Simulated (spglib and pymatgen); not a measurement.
Space group Ama2 (No. 40); a = 5.8863 Å, b = 11.0100 Å, c = 6.2900 Å, α = β = γ = 90.00°

| atom | site | symmetry | x | y | z |
|---|---|---|---|---|---|
| Li | 4b | m.. | 0.2500 | 0.0645 | 0.0637 |
| Zn | 4a | ..2 | 0.0000 | 0.0000 | 0.5626 |
| I | 4b | m.. | 0.2500 | 0.2815 | 0.3735 |
| O | 4b | m.. | 0.2500 | 0.4564 | 0.2772 |
| O | 4b | m.. | 0.2500 | 0.0823 | 0.4073 |
| O | 8c | 1 | 0.5138 | 0.1875 | 0.0555 |

**Question.** List all atoms of the conventional cell.

**Answer.** 28 atoms, in fractional coordinates:

| atom | x | y | z |
|---|---|---|---|
| Li | 0.2500 | 0.0645 | 0.0637 |
| Li | 0.2500 | 0.5645 | 0.5637 |
| Li | 0.7500 | 0.4355 | 0.5637 |
| Li | 0.7500 | 0.9355 | 0.0637 |
| Zn | 0.0000 | 0.0000 | 0.5626 |
| Zn | 0.0000 | 0.5000 | 0.0626 |
| Zn | 0.5000 | 0.0000 | 0.5626 |
| Zn | 0.5000 | 0.5000 | 0.0626 |
| I | 0.2500 | 0.2815 | 0.3735 |
| I | 0.2500 | 0.7815 | 0.8735 |
| I | 0.7500 | 0.2185 | 0.8735 |
| I | 0.7500 | 0.7185 | 0.3735 |
| O | 0.2500 | 0.4564 | 0.2772 |
| O | 0.2500 | 0.9564 | 0.7772 |
| O | 0.7500 | 0.0436 | 0.7772 |
| O | 0.7500 | 0.5436 | 0.2772 |
| O | 0.2500 | 0.0823 | 0.4073 |
| O | 0.2500 | 0.5823 | 0.9073 |
| O | 0.7500 | 0.4177 | 0.9073 |
| O | 0.7500 | 0.9177 | 0.4073 |
| O | 0.0138 | 0.3125 | 0.5555 |
| O | 0.0138 | 0.8125 | 0.0555 |
| O | 0.4862 | 0.3125 | 0.5555 |
| O | 0.4862 | 0.8125 | 0.0555 |
| O | 0.5138 | 0.1875 | 0.0555 |
| O | 0.5138 | 0.6875 | 0.5555 |
| O | 0.9862 | 0.1875 | 0.0555 |
| O | 0.9862 | 0.6875 | 0.5555 |

Structure: Materials Project mp-1104352, relaxed with DFT. (spglib and pymatgen; tolerance 0.01 Å.)
